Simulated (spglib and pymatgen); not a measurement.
Space group P6₃/mmc (No. 194); a = b = 5.2196 Å, c = 20.2002 Å, α = β = 90.00°, γ = 120.00°

```
atom  site  symmetry       x       y       z
----  ----  --------  ------  ------  ------
Pr      4f       3m.  0.3333  0.6667  0.0206
Pr      4f       3m.  0.3333  0.6667  0.1745
Co      2a      -3m.  0.0000  0.0000  0.0000
Co      6h       mm2  0.3366  0.1683  0.2500
Co     12k       .m.  0.3209  0.1605  0.1087
B       4e       3m.  0.0000  0.0000  0.1789
B       4f       3m.  0.6667  0.3333  0.1746
```

Question: List the spots of the zero-order Laue zone for the beam along [100].

Answer: one of each Friedel pair, out to 0.45 1/Å (kinematic intensities, thin crystal, no double diffraction; above 0.5 % of the strongest):

```
hkl     g (1/Å)  d (Å)  I (%)
------  -------  -----  -----
010       0.221  4.520    2.9
011       0.227  4.411    3.6
0 1 -1    0.227  4.411    3.6
014       0.297  3.368    1.5
0 1 -4    0.297  3.368    1.5
006       0.297  3.367     16
016       0.370  2.700     16
0 1 -6    0.370  2.700     16
008       0.396  2.525     49
017       0.411  2.432     85
0 1 -7    0.411  2.432     85
020       0.442  2.260     61
021       0.445  2.246     94
0 2 -1    0.445  2.246     94
022       0.453  2.206    1.0
0 2 -2    0.453  2.206    1.0
```

Coordinates from mp-1200180 of the Materials Project (computed, not measured). By spglib and pymatgen, symprec 0.01 Å.
